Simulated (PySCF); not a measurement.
Gas-phase reaction: ZnF2 ⇌ Zn + F2

Computed with PySCF and rigid-rotor harmonic-oscillator thermochemistry at 1 bar. † marks an energy on the PBE0/def2-TZVP geometry and frequencies; other levels use their own. MP2 and CCSD(T) freeze the core. 6-31G* has spherical d functions here. All species are closed-shell singlets. B3LYP is the form with VWN-RPA correlation. Zn: all electrons, no relativistic terms. MP2 isn't extrapolated to the basis-set limit; its ΔH°(298 K) is 663.5 kJ in def2-SVP and 669.2 kJ in def2-TZVPP. CCSD(T) isn't extrapolated to the basis-set limit; its ΔH°(298 K) is 607.3 kJ in def2-SVP and 623.6 kJ in def2-TZVPP. The harmonic model lacks anharmonicity and excited electronic states, which grow with temperature; levels with a mode under 35 cm⁻¹ are left out.

```json
[
 {"level": "B3LYP/6-31G*", "ΔE electronic, kJ": "684", "ΔH°(298 K), kJ": "682", "ΔS°(298 K), J/K": "109", "ΔG°(1800 K), kJ": "491"},
 {"level": "B3LYP/def2-TZVP†", "ΔE electronic, kJ": "601", "ΔH°(298 K), kJ": "599", "ΔS°(298 K), J/K": "110", "ΔG°(1800 K), kJ": "408"},
 {"level": "BLYP/def2-TZVP†", "ΔE electronic, kJ": "572", "ΔH°(298 K), kJ": "571", "ΔS°(298 K), J/K": "110", "ΔG°(1800 K), kJ": "379"},
 {"level": "CCSD(T)/def2-TZVPP†", "ΔE electronic, kJ": "625", "ΔH°(298 K), kJ": "624", "ΔS°(298 K), J/K": "110", "ΔG°(1800 K), kJ": "432"},
 {"level": "MP2/def2-SVP†", "ΔE electronic, kJ": "665", "ΔH°(298 K), kJ": "663", "ΔS°(298 K), J/K": "110", "ΔG°(1800 K), kJ": "472"},
 {"level": "PBE0/def2-QZVP†", "ΔE electronic, kJ": "642", "ΔH°(298 K), kJ": "641", "ΔS°(298 K), J/K": "110", "ΔG°(1800 K), kJ": "450"},
 {"level": "PBE0/def2-TZVP", "ΔE electronic, kJ": "619", "ΔH°(298 K), kJ": "618", "ΔS°(298 K), J/K": "110", "ΔG°(1800 K), kJ": "427"},
 {"level": "LDA/def2-TZVP†", "ΔE electronic, kJ": "631", "ΔH°(298 K), kJ": "630", "ΔS°(298 K), J/K": "110", "ΔG°(1800 K), kJ": "438"}
]
```
ΔH° is lowest at BLYP/def2-TZVP† and highest at B3LYP/6-31G*. No reference value is set beside these.
